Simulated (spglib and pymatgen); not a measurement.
A powder of K$_{3}$YbV$_{2}$O$_{8}$ is trigonal.

Simulated powder pattern, Cu Kα1, λ = 1.54056 Å (kinematic, ideal powder, no thermal factors, no anomalous dispersion; the 18 strongest lines at most, above 1 %, up to 2θ = 90°):

```
2θ (°)  I/Imax (%)
------  ----------
11.34           50
17.03           28
20.51           67
28.60          100
29.72           96
31.91           12
36.38           11
38.71           19
41.72           52
47.66           16
49.55           14
52.05           35
52.75           18
56.23           23
61.72           17
69.40           15
72.98           10
84.91          9.5
```

**Question.** Index the lines and give the lattice centring and cell parameters.

**Answer.** Centring P, a = 6.007 Å, b = 6.007 Å, c = 7.794 Å, α = 90.00°, β = 90.00°, γ = 120.00°. Lines: 11.34° (0001), 17.03° (1 0 -1 0), 20.51° (1 0 -1 1)+(0 1 -1 1), 28.60° (0 1 -1 2)+(1 0 -1 2), 29.72° (1 1 -2 0), 31.91° (1 1 -2 1), 36.38° (2 0 -2 1)+(0 2 -2 1), 38.71° (0 1 -1 3)+(1 0 -1 3), 41.72° (2 0 -2 2)+(0 2 -2 2), 47.66° (2 1 -3 1)+(1 2 -3 1), 49.55° (2 0 -2 3)+(0 2 -2 3), 52.05° (1 2 -3 2)+(2 1 -3 2), 52.75° (3 0 -3 0), 56.23° (1 1 -2 4), 61.72° (2 2 -4 0), 69.40° (3 1 -4 2)+(1 3 -4 2), 72.98° (3 0 -3 4)+(0 3 -3 4), 84.91° (2 3 -5 2)+(3 2 -5 2). The structure behind the pattern has space group P-3m1 (No. 164); the lines alone need not fix it.

Coordinates from mp-1104501 of the Materials Project (computed, not measured). Analysis: spglib and pymatgen, 0.01 Å.
